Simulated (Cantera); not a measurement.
Predominance diagram of Li at 1200 K against the partial pressures of O2 and F2 (log10, bar). Standard-state values (1 bar) from the NASA 1993 polynomials, evaluated with Cantera. Candidates: Li(l), LiF(l), Li2O(s). Only these pure phases compete in this equilibrium. Not in the tables: the peroxide.

Q: Which phase is stable at these pairs, and which metal-bearing vapour leads over it? (-7.6, -1.6); (-10.3, -28.1); (-8.2, -20.1); (-3.4, -12.2); (-8.9, -20.1); (0, 1); (-4.8, -20.1)

A: 
| log p(O2) | log p(F2) | phase | chief vapour | log p (bar) |
|---|---|---|---|---|
| -7.6 | -1.6 | LiF(l) | Li2F2 | -3.9 |
| -10.3 | -28.1 | LiF(l) | Li2F2 | -3.9 |
| -8.2 | -20.1 | LiF(l) | Li2F2 | -3.9 |
| -3.4 | -12.2 | LiF(l) | Li2F2 | -3.9 |
| -8.9 | -20.1 | LiF(l) | Li2F2 | -3.9 |
| 0 | 1 | LiF(l) | Li2F2 | -3.9 |
| -4.8 | -20.1 | LiF(l) | Li2F2 | -3.9 |
